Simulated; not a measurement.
Input and output of a self-consistent single point for a (001) slab of In (cut from a parent of space group no. 139; 4 atoms in the cell) (unnamed code).

Computed with PBE, PAW files (plane waves; the unnamed code).

The change in words: vacuum of 8 angstrom (first run: 14 Å). Reference geometry:
```
CELL_PARAMETERS angstrom
      3.25975     0.00000     0.00000
      0.00000     3.25975     0.00000
      0.00000     0.00000    21.44731
ATOMIC_POSITIONS crystal
  In 0.00000 0.00000 0.44213
  In 0.50000 0.50000 0.32638
  In 0.00000 0.00000 0.67362
  In 0.50000 0.50000 0.55787
```

Reference input (self-consistent single point, DFT, PBE, plane waves, PAW files): basis.ecutwfc = 420 eV; kpoints.mp_grid.grid = 9 9 1; hamiltonian.xc = pbe; hamiltonian.pseudopotentials = {kind: paw} (the program's default PAW files); scf.occupations.method = fermi_dirac; scf.occupations.width = 0.1 eV. This run's input differs from it in these lines:

Input for the unnamed code:
```diff
@@ -5,8 +5,8 @@
     - [0.000000, 3.259750, 0.000000]
-    - [0.000000, 0.000000, 21.447305]
+    - [0.000000, 0.000000, 15.447319]
   atoms:
-    - { symbol: In, position: [0.000000, 0.000000, 0.442126] }
-    - { symbol: In, position: [0.500000, 0.500000, 0.326381] }
-    - { symbol: In, position: [0.000000, 0.000000, 0.673619] }
-    - { symbol: In, position: [0.500000, 0.500000, 0.557874] }
+    - { symbol: In, position: [0.000000, 0.000000, 0.419647] }
+    - { symbol: In, position: [0.500000, 0.500000, 0.258945] }
+    - { symbol: In, position: [0.000000, 0.000000, 0.741055] }
+    - { symbol: In, position: [0.500000, 0.500000, 0.580353] }
 basis:
```

Output, abridged:

```
SCF iter   1: F=—  HF=-22391.493186 eV  |F-HF|=—  |Δ(HF+E_count)|=         —  Δρ=1.13e-2  dr2=1.04e0  ethr=3.10e-3  ⟨swp⟩=6.4  Hψ=2062  notcnv=0
all-band conjugate gradients solve this SCF's bands
preconditioner: auto → LDOS
SCF iter   2: F=—  HF=-22391.367901 eV  |F-HF|=—  |Δ(HF+E_count)|=   1.25e-1  Δρ=9.59e-3  dr2=2.42e-1  ethr=2.01e-3  ⟨swp⟩=2.9  Hψ=1125  notcnv=0  defer=3
   [... lines left out ...]
SCF iter   5: F=—  HF=-22391.312769 eV  |F-HF|=—  |Δ(HF+E_count)|=   1.36e-4  Δρ=2.40e-4  dr2=1.18e-4  ethr=1.45e-6  ⟨swp⟩=2.0  Hψ=866  notcnv=0  defer=3
SCF iter   6: F=—  HF=-22391.312769 eV  |F-HF|=—  |Δ(HF+E_count)|=   2.21e-7  Δρ=3.10e-5  dr2=1.30e-6  ethr=2.26e-7  ⟨swp⟩=2.0  Hψ=860  notcnv=0  defer=3
SCF iter   7: F=—  HF=-22391.312794 eV  |F-HF|=—  |Δ(HF+E_count)|=   2.54e-5  Δρ=9.65e-6  dr2=2.14e-7  ethr=1.92e-10  ⟨swp⟩=9.1  Hψ=2438  notcnv=0
SCF iter   8: F=-22391.312794 eV  HF=-22391.312794 eV  |F-HF|=8.89e-9  |Δ(HF+E_count)|=   2.34e-9  Δρ=2.25e-6  dr2=6.98e-9  ethr=1.92e-10  ⟨swp⟩=4.7  Hψ=1850  notcnv=0
SCF 1 converged in 8 iterations: F = -22391.312794 eV  dr2 = 6.98e-9
Free energy (F): -22391.312794 eV
Internal energy: -22391.257246 eV  (E = F + TS)
E sigma→0 (E₀):  -22391.285020 eV
Entropy (-TS):   -0.055549 eV (-13.887 meV/atom)
Fermi energy:    5.305311 eV
--- Forces (eV/Å), atoms counted from 1 ---
  atom   1  In     0.00000000     0.00000000    -0.03954265
  atom   2  In    -0.00000000     0.00000000    -0.06277838
  atom   3  In    -0.00000000     0.00000000     0.06277838
  atom   4  In     0.00000000     0.00000000     0.03954265
--- Stress (GPa, compression-positive) ---
       -0.513310       0.000000       0.000000
        0.000000      -0.513310       0.000000
        0.000000       0.000000       0.457586
  P = ⅓ Tr σ = -0.1897 GPa (-1.897 kbar)
  The stress holds the Pulay correction. Without it, at fixed plane waves, as pw.x and ABINIT print it: P = -0.2083 GPa
```

The run converged in 8 iterations. Against the reference run the free energy falls by 1.6 meV/atom and the largest force goes from 0.056 to 0.063 eV/Å.

The starting cell has typed, rounded lattice constants, without a prior relaxation at this level. The slab is cut from that crystal, and its faces are unrelaxed. Its lattice was rescaled by up to half a per cent.
